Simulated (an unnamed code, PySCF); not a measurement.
Mg4, SMILES [Mg]12[Mg]3[Mg]1[Mg]23 (connectivity only; charge and spin as stated), neutral, multiplicity 1.

The structure is a stationary point at PBE0-D3(BJ)/def2-TZVP.

Vertical ionisation energy (IE) and electron affinity (EA) in eV. Rows of orbital energies are one-electron estimates. Where ΔSCF, EOM or ADC give a negative EA the extra electron is unbound and the value depends on the basis.

```
level                                                                   IE     EA
--------------------------------------------------------------------  ----  -----
−ε(HOMO), −ε(LUMO), HF/def2-TZVPD (PySCF)                             6.12  -0.01
−ε(HOMO), −ε(LUMO), PBE/def2-TZVPD (PySCF)                            4.47   2.47
ΔSCF, PBE0/def2-TZVPD (unnamed code), final states of multiplicity 2 and 2  6.37   0.93
ΔSCF, PBE/def2-TZVPD (unnamed code), final states of multiplicity 2 and 2   6.40   0.92
```

Question: What vertical singlet–triplet gap does ΔSCF give with PBE0/def2-TZVPD (unnamed code) and with PBE/def2-TZVPD (unnamed code)? (An estimate is asked for; the answer gives what the named calculation found.)

Answer: 1.64 and 1.68 eV (triplet above singlet where positive).
